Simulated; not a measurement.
The gradient vanishes at this geometry of [Ga(Me)2(NH2)]+.

```xyz
12

Ga     0.0782     0.1338     0.0288
C      1.9952    -0.2935     0.0228
H      2.5534     0.6201     0.2217
H      2.2744    -0.6988    -0.9503
H      2.2051    -1.0363     0.7930
C     -1.2517     1.5622     0.2489
H     -1.8437     1.6520    -0.6624
H     -0.7268     2.4953     0.4477
H     -1.9123     1.3191     1.0817
N     -0.9274    -1.5821    -0.3387
H     -1.2548    -2.2419     0.3707
H     -1.1896    -1.9298    -1.2641
```
Charge +1, spin multiplicity 2.

Q: A frequency calculation with B3LYP (VWN5)/def2-TZVP, unrestricted as run follows. What does it show?

A: Minimum. Harmonic wavenumbers (cm⁻¹): 60, 63, 106, 112, 142, 177, 332, 508, 525, 553, 624, 684, 770, 782, 798, 1210, 1227, 1436, 1436, 1441, 1443, 1547, 3045, 3046, 3131, 3132, 3146, 3147, 3413, 3508. At this point <S²> = 0.76.
